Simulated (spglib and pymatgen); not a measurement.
**CsNiCl$_{3}$: a form to analyse**

A powder of CsNiCl3 is hexagonal.

Simulated powder pattern, Cu Kα1, λ = 1.54056 Å (kinematic, ideal powder, no thermal factors, no anomalous dispersion; the 18 strongest lines at most, above 1 %, up to 2θ = 90°):

```csv
2θ (°),I/Imax (%)
14.17,10
20.62,56
24.68,63
30.06,15
32.37,100
33.38,23
41.13,13
41.95,38
43.45,13
49.28,26
50.61,27
54.86,20
55.21,9.8
59.99,9.5
61.37,13
61.99,8.3
83.46,10
84.46,12
```

**Question.** Assign Miller indices and find the cell.

**Answer.** Centring P, a = 7.2088 Å, b = 7.2088 Å, c = 5.9402 Å, α = 90.00°, β = 90.00°, γ = 120.00°. Lines: 14.17° (1 0 -1 0), 20.62° (1 0 -1 1), 24.68° (1 1 -2 0), 30.06° (0002), 32.37° (2 0 -2 1), 33.38° (1 0 -1 2), 41.13° (2 1 -3 1), 41.95° (2 0 -2 2), 43.45° (3 0 -3 0), 49.28° (2 1 -3 2), 50.61° (2 2 -4 0), 54.86° (2 0 -2 3), 55.21° (3 1 -4 1), 59.99° (2 2 -4 2), 61.37° (4 0 -4 1), 61.99° (3 1 -4 2), 83.46° (4 2 -6 1), 84.46° (2 2 -4 4). The structure behind the pattern has space group P6₃/mmc (No. 194); the lines alone need not fix it.

The structure is the DFT-relaxed one (GGA, GGA+U or r2SCAN) of Materials Project entry mp-22950. Analysis: spglib and pymatgen, 0.01 Å.
